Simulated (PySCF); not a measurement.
Gas-phase reaction: ZrCl2(OH)2 + Cl2 → ZrCl4 + 2 O + H2

Method: PySCF energies plus ideal-gas RRHO corrections (1 bar). † marks an energy on the PBE0/def2-TZVP geometry and frequencies; other levels use their own. Open shells (unrestricted): O (multiplicity 3); the rest are closed-shell singlets. Spin-orbit splitting is ignored; it lowers the true energy and changes the entropy of O. B3LYP is the form with VWN-RPA correlation. Zr: scalar-relativistic def2 core potential, no spin-orbit coupling. ZrCl2(OH)2: computed as isolated molecules; such fragments, hydroxides, amides, oligomers or adducts are transient or little studied in the gas.

```csv
level,"ΔH°(298 K), kJ"
B3LYP/def2-TZVP†,739
BLYP/def2-TZVP†,773
PBE/def2-SVP,…
PBE0/def2-SVP†,…
r2SCAN/def2-TZVP†,…
ωB97X-V/def2-TZVP†,756
```

### Question
Fill in the missing entries.

### Answer

- PBE/def2-SVP, ΔH°(298 K), kJ: 808
- PBE0/def2-SVP†, ΔH°(298 K), kJ: 729
- r2SCAN/def2-TZVP†, ΔH°(298 K), kJ: 741
